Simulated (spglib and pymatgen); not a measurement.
Film: TaHg3F6, P-31m (No. 162), a = b = 5.1306 Å, c = 7.4950 Å, α = β = 90.00°, γ = 120.00°.

Substrate: CaF2, Fm-3m (No. 225), a = b = c = 5.5160 Å, α = β = γ = 90.00°; face (111).

How well do low-index faces of TaHg3F6 match CaF2 (111)? Give a small common cell within about 3 % in length and 1 % in angle.

This is not unique; one that fits is lattice matching after Zur and McGill, cells up to 250 Å², about 3 % in length and 1 % in angle, strain as put on the film; geometry alone, chemistry at the interface ignored.

```json
[
 {"film face": "(001)", "film meshes": "4", "substrate meshes": "7", "area (Å²)": "92.2", "side 1 (Å)": "10.32", "side 2 (Å)": "10.32", "angle (°)": "60.0", "strain 1 (%)": "+0.6", "strain 2 (%)": "+0.6"},
 {"film face": "(100)", "film meshes": "none", "substrate meshes": "–", "area (Å²)": "–", "side 1 (Å)": "–", "side 2 (Å)": "–", "angle (°)": "–", "strain 1 (%)": "–", "strain 2 (%)": "–"},
 {"film face": "(110)", "film meshes": "none", "substrate meshes": "–", "area (Å²)": "–", "side 1 (Å)": "–", "side 2 (Å)": "–", "angle (°)": "–", "strain 1 (%)": "–", "strain 2 (%)": "–"},
 {"film face": "(012)", "film meshes": "4", "substrate meshes": "18", "area (Å²)": "237.2", "side 1 (Å)": "11.70", "side 2 (Å)": "20.27", "angle (°)": "90.0", "strain 1 (%)": "+0.7", "strain 2 (%)": "-1.2"}
]
```

CaF2: The structure is the DFT-relaxed one (GGA, GGA+U or r2SCAN) of Materials Project entry mp-2741.

The structure is the DFT-relaxed one (GGA, GGA+U or r2SCAN) of Materials Project entry mp-1207124. Analysis: spglib and pymatgen, 0.01 Å.
